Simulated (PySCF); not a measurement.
Gas-phase reaction: SnH2 + I2 → SnI2 + H2

Computed with PySCF and rigid-rotor harmonic-oscillator thermochemistry at 1 bar. † marks an energy on the PBE0/def2-TZVP geometry and frequencies; other levels use their own. All species are closed-shell singlets. I, Sn: scalar-relativistic def2 core potential, no spin-orbit coupling. SnH2: computed as isolated molecules; such fragments, hydroxides, amides, oligomers or adducts are transient or little studied in the gas.

```csv
level,"ΔH°(298 K), kJ"
BLYP/def2-TZVP†,[?]
HF/def2-TZVP†,-293
M06-2X/def2-TZVP†,-330
PBE/def2-SVP,[?]
PBE/def2-TZVP†,[?]
ωB97X-V/def2-TZVP†,-299
```

What belongs in the gaps?


- BLYP/def2-TZVP†, ΔH°(298 K), kJ: -304
- PBE/def2-SVP, ΔH°(298 K), kJ: -316
- PBE/def2-TZVP†, ΔH°(298 K), kJ: -312
